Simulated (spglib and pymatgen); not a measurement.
The cell below is in an arbitrary setting: basis, origin, orientation and order of atoms are not standard.

```
CELL_PARAMETERS angstrom
      0.00000     0.00000     4.55407
      4.55407     0.00000    -4.55407
      0.00000     4.55407     0.00000
ATOMIC_POSITIONS crystal
  C  0.03558 0.65362 0.47376
  Pb 0.03558 0.15362 0.97376
  Sc 0.53558 0.15362 0.47376
  Sc 0.03558 0.65362 0.97376
  Sc 0.53558 0.65362 0.47376
```

Q: Find the space group, the conventional cell and the occupied Wyckoff positions.

A: Cubic, point group m-3m, Pearson symbol cP5, anti-perovskite structure; the primitive cell holds 5 atoms. Sites, in one of the equivalent choices of origin:

Space group Pm-3m (No. 221); a = b = c = 4.554 Å, α = β = γ = 90.00°

```csv
atom,site,symmetry,x,y,z
Sc,3c,4/mm.m,0.0000,0.5000,0.5000
Pb,1a,m-3m,0.0000,0.0000,0.0000
C,1b,m-3m,0.5000,0.5000,0.5000
```

Structure: Materials Project mp-21035, relaxed with DFT. By spglib and pymatgen, symprec 0.01 Å.
